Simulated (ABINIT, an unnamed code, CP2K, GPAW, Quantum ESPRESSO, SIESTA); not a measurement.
# Code comparison for Y2Al3Si2 (P1, 7 atoms in the cell)

Self-consistent single point, at a second geometry (lattice scaled by 0.98). First geometry:

```
Y2Al3Si2
1.0
    5.07840    -2.02025     0.00000
    5.07840     2.02025     0.00000
   -1.27776     0.00000     6.48250
Y Al Si
2 3 2
Direct
  0.38261   0.37927   0.67464
  0.62367   0.61418   0.32609
  0.68443   0.70480   0.87152
  0.30488   0.30932   0.13353
  0.99768   0.00258   0.99447
  0.91442   0.90080   0.36022
  0.09230   0.08905   0.63954
```

Shared settings, as the unnamed code writes them: kpoints.mp_grid.grid = 5 5 3; scf.occupations.method = gaussian; scf.occupations.width = 0.1 eV. Potentials and cutoffs stand in the table.

| code | model | ΔF from the first geometry (meV/atom) | pressure (GPa) | largest force (eV/Å) | cutoff |
|---|---|---|---|---|---|
| unnamed code | PBEsol, PAW files made with PBE | 10.1 | 4.58 | 0.522 | 420 eV |
| Quantum ESPRESSO | PBEsol, PseudoDojo standard norm-conserving (PBESOL) pseudopotentials | 9.5 | 4.50 | 0.519 | 75 Ry |
| GPAW | PBEsol, GPAW PAW datasets PBEsol (made by gpaw-setup) | 10.5 | 4.63 | 0.538 | 550 eV |
| CP2K | PBEsol, GPW, DZVP-MOLOPT-PBE-GTH basis, GTH-PBE potentials (POTENTIAL_UZH) | 17.1 | 5.70 | 0.553 | grid 500 Ry |
| SIESTA | GGA PBEsol, numerical atomic orbitals DZP, PseudoDojo PBEsol standard norm-conserving potentials (rewritten from UPF to PSML) | 8.4 | 4.34 | 0.581 | grid 350 Ry |
| ABINIT | PBEsol, norm-conserving pseudopotentials (PseudoDojo nc-sr-04 PBEsol standard) | 9.5 | 4.49 | 0.519 | 72 Ry |

Size of the force on each atom (eV/Å): Sizes of forces hide their directions.

```tsv
code	Y1	Y2	Al3	Al4	Al5	Si6	Si7
unnamed code	0.351	0.363	0.386	0.147	0.346	0.438	0.522
Quantum ESPRESSO	0.352	0.364	0.389	0.145	0.348	0.436	0.519
GPAW	0.351	0.360	0.388	0.148	0.348	0.450	0.538
CP2K	0.370	0.372	0.406	0.162	0.354	0.451	0.553
SIESTA	0.383	0.407	0.397	0.143	0.356	0.483	0.581
ABINIT	0.352	0.364	0.389	0.145	0.348	0.436	0.519
```

The spread over the programs that give each value: ΔF from the first geometry within 8.7 meV/atom; pressure within 1.36 GPa; largest force within 0.062 eV/Å.

CP2K and SIESTA use small atom-centred bases, whose incompleteness enters pressures, forces and empty levels differently from a plane-wave cutoff. The unnamed code's pressure is given at a fixed set of plane waves, as the other plane-wave codes print theirs. In the pressure, CP2K (by 1.16) lies more than 1 GPa from the median of the plane-wave programs.

The starting cell comes from a database of computed structures (which also holds hypothetical and non-ambient phases and stackings), without a prior relaxation at this level. Its atoms were displaced at random from the sites of space group no. 12. For this run, on top of that: lattice scaled by 0.98.

Keys are those of the unnamed code.
